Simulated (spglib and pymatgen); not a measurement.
Total pair distribution g(r) of the ideal crystal, all pairs weighted alike, broadened by a Gaussian of σ = 0.08 Å:

```
r (Å) | g(r)
      3.0 |  0.00
      3.1 |  0.02
      3.2 | ## 0.52
      3.3 | ############## 3.97
      3.4 | ############################## 8.37
      3.5 | ########################## 7.27
      3.6 | ########## 2.80
      3.7 | # 0.33
      3.8 |  0.01
      3.9 |  0.00
      4.0 |  0.00
      4.1 |  0.00
      4.2 |  0.00
      4.3 |  0.00
      4.4 |  0.00
      4.5 |  0.00
      4.6 |  0.01
      4.7 | # 0.35
      4.8 | ####### 1.99
      4.9 | ######### 2.58
      5.0 | ### 0.80
      5.1 |  0.06
      5.2 |  0.02
      5.3 | # 0.24
      5.4 | ### 0.75
      5.5 | ## 0.49
      5.6 |  0.07
      5.7 |  0.01
      5.8 | # 0.20
      5.9 | ####### 2.02
      6.0 | ################## 5.04
```

**Question.** Pick the candidate that matches the pair distribution.
A. Nd3Tm, P6₃/mmc (No. 194), a = b = 7.4141 Å, c = 5.8412 Å, α = β = 90.00°, γ = 120.00°
B. Tm3Sc, P6₃/mmc (No. 194), a = b = 7.0087 Å, c = 5.4249 Å, α = β = 90.00°, γ = 120.00°
C. TmMg3, Pm-3m (No. 221), a = b = c = 4.6081 Å, α = β = γ = 90.00°
D. ZrSc2, C2/m (No. 12), a = 11.9184 Å, b = 3.2902 Å, c = 7.6506 Å, α = γ = 90.00°, β = 103.42°

**Answer.** B, Tm3Sc, P6₃/mmc (No. 194), a = b = 7.0087 Å, c = 5.4249 Å, α = β = 90.00°, γ = 120.00°

Other candidates: ZrSc2, DFT-relaxed, Materials Project mp-1077791; TmMg3, DFT-relaxed, Materials Project mp-1187579; Nd3Tm, DFT-relaxed, Materials Project mp-1186286.

The structure is the DFT-relaxed one (GGA, GGA+U or r2SCAN) of Materials Project entry mp-1187674. (spglib and pymatgen; tolerance 0.01 Å.)
